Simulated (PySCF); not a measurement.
C2H6BrFO2Si, singlet, geometry from GFN2-xTB; CASSCF(10,8)/STO-3G run with PySCF.

Input for PySCF:
```python
from pyscf import gto, scf, mcscf
import numpy

mol = gto.Mole()
mol.atom = '''
    C    -3.02799581   -1.46092694    1.27050486
    C    -1.97227597   -0.37569746    1.16364215
    O    -0.73427719   -0.96418090    0.83136091
    Si    0.63781722   -0.28382992    0.37974012
    O     1.71193196   -1.40372382   -0.00137796
    F     1.19574408    0.65486949    1.55301391
    Br    0.41795523    0.99737860   -1.35557625
    H    -3.98366132   -1.01498084    1.52956871
    H    -3.12383435   -1.98176378    0.32125494
    H    -2.75048741   -2.18025828    2.03683489
    H    -1.86310933    0.15632922    2.11483566
    H    -2.24620078    0.35067591    0.39009365
    H     1.82811450   -2.19547520    0.51434833
'''
mol.basis = 'sto-3g'
mol.verbose = 4
mol.build()

mf = scf.RHF(mol)
mf.kernel()
mc = mcscf.CASSCF(mf, 8, 10)
mc.fix_spin_(ss=0.0)
mc.kernel()
occ = numpy.linalg.eigvalsh(mc.fcisolver.make_rdm1(mc.ci, mc.ncas, mc.nelecas))[::-1]
ss = mc.fcisolver.spin_square(mc.ci, mc.ncas, mc.nelecas)[0]
print('natural occupations', occ.round(4), ' <S^2>', round(ss, 4))
```

What the program printed (banner, timings and long lists left out):

```
PySCF version 2.14.0

[INPUT] verbose = 4
[INPUT] num. atoms = 13
[INPUT] num. electrons = 92
[INPUT] charge = 0
[INPUT] spin (= nelec alpha-beta = 2S) = 0
[INPUT] symmetry False subgroup None
[INPUT] Mole.unit = angstrom
[INPUT] Symbol           X                Y                Z      unit          X                Y                Z       unit  Magmom
[INPUT]  1 C     -3.027995810000  -1.460926940000   1.270504860000 AA   -5.722082787231  -2.760751804599   2.400906225329 Bohr   0.0
[INPUT]  2 C     -1.972275970000  -0.375697460000   1.163642150000 AA   -3.727061425361  -0.709965305095   2.198964970500 Bohr   0.0
[INPUT]  3 O     -0.734277190000  -0.964180900000   0.831360910000 AA   -1.387582788615  -1.822037835537   1.571044430569 Bohr   0.0
[INPUT]  4 Si     0.637817220000  -0.283829920000   0.379740120000 AA    1.205299863331  -0.536360814757   0.717604825309 Bohr   0.0
[INPUT]  5 O      1.711931960000  -1.403723820000  -0.001377960000 AA    3.235082548290  -2.652653574328  -0.002603967011 Bohr   0.0
[INPUT]  6 F      1.195744080000   0.654869490000   1.553013910000 AA    2.259628826270   1.237523983434   2.934770957540 Bohr   0.0
[INPUT]  7 Br     0.417955230000   0.997378600000  -1.355576250000 AA    0.789820917030   1.884772396502  -2.561667853465 Bohr   0.0
[INPUT]  8 H     -3.983661320000  -1.014980840000   1.529568710000 AA   -7.528028867823  -1.918035809281   2.890465950604 Bohr   0.0
[INPUT]  9 H     -3.123834350000  -1.981763780000   0.321254940000 AA   -5.903191380009  -3.744990787783   0.607083852764 Bohr   0.0
[INPUT] 10 H     -2.750487410000  -2.180258280000   2.036834890000 AA   -5.197667913964  -4.120091030015   3.849060103059 Bohr   0.0
[INPUT] 11 H     -1.863109330000   0.156329220000   2.114835660000 AA   -3.520766373822   0.295419411067   3.996460195864 Bohr   0.0
[INPUT] 12 H     -2.246200780000   0.350675910000   0.390093650000 AA   -4.244704294984   0.662681428383   0.737170161432 Bohr   0.0
[INPUT] 13 H      1.828114500000  -2.195475200000   0.514348330000 AA    3.454635729346  -4.148846841275   0.971977476327 Bohr   0.0

nuclear repulsion = 665.496968920859
number of shells = 34
number of NR pGTOs = 174
number of NR cGTOs = 58
basis = sto-3g
ecp = {}

******** <class 'pyscf.scf.hf.RHF'> ********
method = RHF
initial guess = minao
damping factor = 0
level_shift factor = 0
DIIS = <class 'pyscf.scf.diis.CDIIS'>
diis_start_cycle = 1
diis_space = 8
diis_damp = 0
SCF conv_tol = 1e-09
SCF conv_tol_grad = None
SCF max_cycles = 50
direct_scf = True
direct_scf_tol = 1e-13
Set gradient conv threshold to 3.16228e-05
Initial guess from minao.
init E= -3151.64621613352
  HOMO = -0.44315125856567  LUMO = -0.0154027726076037  gap/eV = 11.63963
cycle= 1 E= -3154.25639409764  delta_E= -2.61  |g|= 0.63  |ddm|= 4.35
  HOMO = -0.281073506294816  LUMO = 0.344315971581926  gap/eV = 17.01771
cycle= 2 E= -3154.41281972762  delta_E= -0.156  |g|= 0.139  |ddm|= 1.13
  HOMO = -0.302748185348663  LUMO = 0.364418717210054  gap/eV = 18.15454
cycle= 3 E= -3154.42039910815  delta_E= -0.00758  |g|= 0.0369  |ddm|= 0.236
  HOMO = -0.318726616729812  LUMO = 0.36081332125004  gap/eV = 18.49122
cycle= 4 E= -3154.42122163499  delta_E= -0.000823  |g|= 0.00762  |ddm|= 0.0891
  HOMO = -0.319830737103552  LUMO = 0.358361257028566  gap/eV = 18.45454
cycle= 5 E= -3154.42125774017  delta_E= -3.61e-05  |g|= 0.00222  |ddm|= 0.0191
  HOMO = -0.319795971836889  LUMO = 0.358299193976638  gap/eV = 18.45191
cycle= 6 E= -3154.42126105106  delta_E= -3.31e-06  |g|= 0.000403  |ddm|= 0.00601
  HOMO = -0.319846419578371  LUMO = 0.358333602055571  gap/eV = 18.45422
cycle= 7 E= -3154.42126116875  delta_E= -1.18e-07  |g|= 0.000101  |ddm|= 0.0012
  HOMO = -0.319858273201992  LUMO = 0.358318824523318  gap/eV = 18.45414
cycle= 8 E= -3154.42126117585  delta_E= -7.1e-09  |g|= 2.63e-05  |ddm|= 0.000273
  HOMO = -0.319858384168174  LUMO = 0.35831502947851  gap/eV = 18.45404
cycle= 9 E= -3154.42126117644  delta_E= -5.89e-10  |g|= 4.69e-06  |ddm|= 9.3e-05
  HOMO = -0.319858591344921  LUMO = 0.358315388087756  gap/eV = 18.45405
Extra cycle  E= -3154.42126117645  delta_E= -1.14e-11  |g|= 2.07e-06  |ddm|= 1.08e-05
converged SCF energy = -3154.42126117645

******** <class 'pyscf.mcscf.mc1step.CASSCF'> ********
CAS (5e+5e, 8o), ncore = 41, nvir = 9
max_cycle_macro = 50
max_cycle_micro = 4
conv_tol = 1e-07
conv_tol_grad = None
orbital rotation max_stepsize = 0.02
orbital rotation threshold for CI restart = 0.01
augmented hessian ah_max_cycle = 30
augmented hessian ah_conv_tol = 1e-12
augmented hessian ah_linear dependence = 1e-14
augmented hessian ah_level shift = 1e-08
augmented hessian ah_start_tol = 2.5
augmented hessian ah_start_cycle = 3
augmented hessian ah_grad_trust_region = 3
kf_trust_region = 3
kf_interval = 4
ci_response_space = 4
ci_grad_trust_region = 3
with_dep4 0
natorb = False
canonicalization = True
sorting_mo_energy = False
ao2mo_level = 2
internal_rotation = False
******** <class 'pyscf.fci.addons.SpinPenaltyFCISolver'> ********
max. cycles = 50
conv_tol = 1e-08
davidson only = True
linear dependence = 1e-12
level shift = 0.001
max iter space = 12
nroots = 1
pspace_size = 400
spin = None
CASCI E = -3154.42774065304  S^2 = 0.0000000
Set conv_tol_grad to 0.000316228
macro iter   1 ( 21 JK    4 micro), CASSCF E = -3154.43493400568  dE = -7.19335264e-03  S^2 = 0.0000000
               |grad[o]|=0.0118  |grad[c]|=0.0558  |ddm|=0.0705  |maxRot[o]|=0.307
macro iter   2 ( 21 JK    4 micro), CASSCF E = -3154.44008956110  dE = -5.15555541e-03  S^2 = 0.0000000
               |grad[o]|=0.0135  |grad[c]|= 0.11  |ddm|=0.0495  |maxRot[o]|=0.169
macro iter   3 ( 21 JK    4 micro), CASSCF E = -3154.44227123549  dE = -2.18167439e-03  S^2 = 0.0000000
               |grad[o]|=0.017  |grad[c]|=0.0282  |ddm|=0.00948  |maxRot[o]|=0.105
macro iter   4 ( 17 JK    4 micro), CASSCF E = -3154.44421302282  dE = -1.94178733e-03  S^2 = 0.0000000
               |grad[o]|=0.0105  |grad[c]|=0.022  |ddm|=0.00639  |maxRot[o]|=0.107
macro iter   5 ( 21 JK    4 micro), CASSCF E = -3154.44625952584  dE = -2.04650302e-03  S^2 = 0.0000000
               |grad[o]|=0.00803  |grad[c]|=0.0423  |ddm|=0.0324  |maxRot[o]|= 0.24
macro iter   6 ( 12 JK    3 micro), CASSCF E = -3154.44907587615  dE = -2.81635032e-03  S^2 = 0.0000000
               |grad[o]|=0.0106  |grad[c]|=0.0152  |ddm|=0.0275  |maxRot[o]|=0.135
macro iter   7 ( 12 JK    3 micro), CASSCF E = -3154.45296745172  dE = -3.89157557e-03  S^2 = 0.0000000
               |grad[o]|=0.011  |grad[c]|=0.0319  |ddm|=0.0442  |maxRot[o]|=0.145
macro iter   8 ( 12 JK    3 micro), CASSCF E = -3154.45665597276  dE = -3.68852104e-03  S^2 = 0.0000000
               |grad[o]|=0.0126  |grad[c]|=0.0262  |ddm|=0.0289  |maxRot[o]|=0.121
macro iter   9 ( 21 JK    4 micro), CASSCF E = -3154.46000825849  dE = -3.35228572e-03  S^2 = 0.0000000
               |grad[o]|=0.0121  |grad[c]|=0.0247  |ddm|=0.0321  |maxRot[o]|=0.252
macro iter  10 ( 21 JK    4 micro), CASSCF E = -3154.46232638043  dE = -2.31812194e-03  S^2 = 0.0000000
               |grad[o]|=0.0106  |grad[c]|=0.0168  |ddm|=0.0352  |maxRot[o]|=0.292
macro iter  11 ( 21 JK    4 micro), CASSCF E = -3154.45994420693  dE =  2.38217349e-03  S^2 = 0.0000000
               |grad[o]|=0.0108  |grad[c]|=0.016  |ddm|=0.00895  |maxRot[o]|=0.0987
macro iter  12 ( 21 JK    4 micro), CASSCF E = -3154.46134803371  dE = -1.40382678e-03  S^2 = 0.0000000
               |grad[o]|=0.0102  |grad[c]|=0.00381  |ddm|=0.005  |maxRot[o]|=0.0885
macro iter  13 ( 21 JK    4 micro), CASSCF E = -3154.46190160679  dE = -5.53573082e-04  S^2 = 0.0000000
               |grad[o]|=0.00857  |grad[c]|=0.0117  |ddm|=0.00628  |maxRot[o]|=0.0707
macro iter  14 (  7 JK    2 micro), CASSCF E = -3154.46351193135  dE = -1.61032455e-03  S^2 = 0.0000000
               |grad[o]|=0.0078  |grad[c]|=0.0179  |ddm|=0.0093  |maxRot[o]|=0.0517
macro iter  15 (  7 JK    2 micro), CASSCF E = -3154.46495166940  dE = -1.43973806e-03  S^2 = 0.0000000
               |grad[o]|=0.00694  |grad[c]|=0.0121  |ddm|=0.00998  |maxRot[o]|=0.0601
macro iter  16 (  7 JK    2 micro), CASSCF E = -3154.46614566486  dE = -1.19399545e-03  S^2 = 0.0000000
               |grad[o]|=0.00626  |grad[c]|=0.00557  |ddm|=0.00933  |maxRot[o]|=0.0648
macro iter  17 (  7 JK    2 micro), CASSCF E = -3154.46708206040  dE = -9.36395543e-04  S^2 = 0.0000000
               |grad[o]|=0.00556  |grad[c]|=0.00183  |ddm|=0.00807  |maxRot[o]|=0.0673
macro iter  18 (  7 JK    2 micro), CASSCF E = -3154.46777466672  dE = -6.92606316e-04  S^2 = 0.0000000
               |grad[o]|=0.00476  |grad[c]|=0.00553  |ddm|=0.00661  |maxRot[o]|=0.0685
macro iter  19 (  7 JK    2 micro), CASSCF E = -3154.46824277275  dE = -4.68106032e-04  S^2 = 0.0000000
               |grad[o]|=0.00382  |grad[c]|=0.00905  |ddm|=0.00534  |maxRot[o]|=0.0692
macro iter  20 (  7 JK    2 micro), CASSCF E = -3154.46850469160  dE = -2.61918849e-04  S^2 = 0.0000000
               |grad[o]|=0.0027  |grad[c]|=0.0124  |ddm|=0.00485  |maxRot[o]|=0.0695
macro iter  21 ( 19 JK    4 micro), CASSCF E = -3154.46768520069  dE =  8.19490905e-04  S^2 = 0.0000000
               |grad[o]|=0.00144  |grad[c]|=0.0104  |ddm|=0.00184  |maxRot[o]|=0.154
macro iter  22 ( 21 JK    4 micro), CASSCF E = -3154.46810045382  dE = -4.15253131e-04  S^2 = 0.0000000
               |grad[o]|=0.0036  |grad[c]|=0.013  |ddm|=0.00385  |maxRot[o]|=0.0881
macro iter  23 (  7 JK    2 micro), CASSCF E = -3154.46834358697  dE = -2.43133144e-04  S^2 = 0.0000000
               |grad[o]|=0.0025  |grad[c]|=0.00097  |ddm|=0.00222  |maxRot[o]|=0.0383
macro iter  24 (  7 JK    2 micro), CASSCF E = -3154.46854038381  dE = -1.96796841e-04  S^2 = 0.0000000
               |grad[o]|=0.00175  |grad[c]|=0.00299  |ddm|=0.00295  |maxRot[o]|=0.0517
macro iter  25 (  5 JK    2 micro), CASSCF E = -3154.46858169477  dE = -4.13109587e-05  S^2 = 0.0000000
               |grad[o]|=0.000817  |grad[c]|=0.0012  |ddm|=0.000783  |maxRot[o]|=0.0258
macro iter  26 ( 17 JK    4 micro), CASSCF E = -3154.46858760095  dE = -5.90618401e-06  S^2 = 0.0000000
               |grad[o]|=0.000337  |grad[c]|=0.000427  |ddm|=0.000493  |maxRot[o]|=0.0159
macro iter  27 (  5 JK    1 micro), CASSCF E = -3154.46858887048  dE = -1.26953182e-06  S^2 = 0.0000000
               |grad[o]|=0.000143  |grad[c]|=0.000304  |ddm|=8.1e-05  |maxRot[o]|=0.0049
macro iter  28 (  3 JK    1 micro), CASSCF E = -3154.46858888695  dE = -1.64695848e-08  S^2 = 0.0000000
               |grad[o]|=4.09e-05  |grad[c]|=5.73e-05  |ddm|=2.57e-05  |maxRot[o]|=0.000389
1-step CASSCF converged in  28 macro (375 JK  83 micro) steps
CASSCF canonicalization
Density matrix diagonal elements [1.98738054 1.9807846  1.98814983 1.98423352 1.99332358 0.02539984
 0.02342908 0.01729903]
CASSCF energy = -3154.46858888695
CASCI E = -3154.46858888695  E(CI) = -21.7066232606048  S^2 = 0.0000000
natural occupations [1.9953 1.9943 1.9887 1.9826 1.9745 0.0311 0.0179 0.0156]  <S^2> 0.0
```
